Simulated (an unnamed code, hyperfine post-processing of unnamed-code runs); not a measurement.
# From spin density to shift: 7Li in Li3CrPCO7

A spin-polarised calculation (DFT, PBEsol+U, plane-wave PAW, default files (PAW set soft_2), collinear spin, scalar-relativistic; the unnamed code) with all Cr moments parallel (S = 2 each) puts a spin density ρ↑ − ρ↓ of 0.001871 e/Å³, counted along the moments, at one Li nucleus (2 Cr through links of 93 to 97° (2) and 105° (1)). Take g = 2, spin-only moments and Θ = 0 K (a pure Curie law); γ/2π of 7Li is 16.5483 MHz/T.

**Task.** Find the contact field, the hyperfine constant and the contact shift at 298 K and 380 K, supposing that the crystal is a paramagnet with these local moments at both.

1. A spin density ρ_s carries a moment density μB ρ_s, and the contact field is B_c = (2μ₀/3) μB ρ_s. For 1 e/Å³ that is 7.769 T, so B_c = 0.01454 T.

2. With H = A S·I summed over the ions, A = γB_c/(2πS) = 16.5483 × 0.01454 / 2 = 0.120 MHz.

3. In a field B0 the paramagnet reaches only a fraction of saturation, M/M_sat = g μB (S + 1) B0 / [3 k_B (T − Θ)]. At 298 K this is 4.5081e-03 per tesla, or 2.12 % at 4.7 T.

4. The shift is that fraction of B_c over B0, so B0 drops out: δ = 0.01454 × 4.5081e-03 × 10⁶ = 66 ppm at 298 K.

5. At 380 K it scales by (298 − Θ)/(380 − Θ) = 0.784, to 51 ppm.

6. The sign says that the spin at the nucleus is parallel to the Cr moments, as where half-filled orbitals delocalise onto the site. Over this level and the 2 others of the session's ladder with the same moment and an open gap (any hybrids aside), the field runs from 0.00529 to 0.0173 T. Orbital and pseudocontact parts are not included.

Measured cost of this study's runs, whether or not they are used above (unnamed code, Li3CrPCO7, 26 atoms), all on 4 threads of Arm Neoverse V1, shared host:

| run | level | k-mesh | cutoff | runs | wall time |
| --- | --- | --- | --- | --- | --- |
| relaxation of atoms and fields at the nuclei | PBEsol+U, spin-polarised | 4×3×3 | 420 eV | 1 | 11 min |
| SCF and fields at the nuclei | PBEsol+U, spin-polarised | 5×4×3 | 420 eV | 3 | 85 s to 2 min each |
| SCF and fields at the nuclei | LDA+U, spin-polarised | 5×4×3 | 420 eV | 1 | 1.8 min |
| SCF and fields at the nuclei | r2SCAN+U, spin-polarised | 5×4×3 | 500 eV | 1 | 3 min |
| SCF and fields at the nuclei (altered settings) | PBEsol+U, spin-polarised | 5×4×3 | 450.3 eV | 1 | 98 s |

[Hosts, paths, dates, database ids (printed as entryN), source tags and the programs' standing remarks are cut or masked in the printed files.]
